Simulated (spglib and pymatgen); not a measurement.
**KPrO2: a form to analyse**

KPrO₂: trigonal, a = 3.6593 Å, b = 3.6593 Å, c = 18.7076 Å, α = 90.00°, β = 90.00°, γ = 120.00°.

Task: Give the spacings of the planes (310) and (-1 1 1) and the angle between them.

Result: d(310) = 0.879 Å, d(-1 1 1) = 3.125 Å, angle between normals 105.9°; both lie in the zone [1 -3 4].

Task: Compute d for (-2 0 3) and (3 -2 0) and their interplanar angle.

Result: d(-2 0 3) = 1.536 Å, d(3 -2 0) = 1.198 Å, angle between normals 137.1°; both lie in the zone [694].

Task: Give the spacings of the planes (-1 3 1) and (122) and the angle between them.

Result: d(-1 3 1) = 1.195 Å, d(122) = 1.188 Å, angle between normals 38.2°; both lie in the zone [4 3 -5].

The structure is the DFT-relaxed one (GGA, GGA+U or r2SCAN) of Materials Project entry mp-4519. Analysis: spglib and pymatgen, 0.01 Å.
